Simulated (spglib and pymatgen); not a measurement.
Space group P-31c (No. 163); a = b = 6.450 Å, c = 13.989 Å, α = β = 90.00°, γ = 120.00°

```json
[
 {"atom": "In", "site": "2a", "symmetry": "3.2", "x": "0.0000", "y": "0.0000", "z": "0.2500"},
 {"atom": "Cu", "site": "2d", "symmetry": "3.2", "x": "0.6667", "y": "0.3333", "z": "0.2500"},
 {"atom": "P", "site": "4f", "symmetry": "3..", "x": "0.3333", "y": "0.6667", "z": "0.1689"},
 {"atom": "Se", "site": "12i", "symmetry": "1", "x": "0.3501", "y": "0.0070", "z": "0.3727"}
]
```

Problem. Generate every atomic position in the conventional cell.

Solution. 20 atoms, in fractional coordinates:

```csv
atom,x,y,z
In,0.0000,0.0000,0.2500
In,0.0000,0.0000,0.7500
Cu,0.3333,0.6667,0.7500
Cu,0.6667,0.3333,0.2500
P,0.3333,0.6667,0.1689
P,0.3333,0.6667,0.3311
P,0.6667,0.3333,0.6689
P,0.6667,0.3333,0.8311
Se,0.0070,0.3501,0.8727
Se,0.0070,0.6569,0.6273
Se,0.3431,0.3501,0.6273
Se,0.3431,0.9930,0.8727
Se,0.3501,0.0070,0.3727
Se,0.3501,0.3431,0.1273
Se,0.6499,0.6569,0.8727
Se,0.6499,0.9930,0.6273
Se,0.6569,0.0070,0.1273
Se,0.6569,0.6499,0.3727
Se,0.9930,0.3431,0.3727
Se,0.9930,0.6499,0.1273
```

Structure: Materials Project mp-22449, relaxed with DFT. By spglib and pymatgen, symprec 0.01 Å.
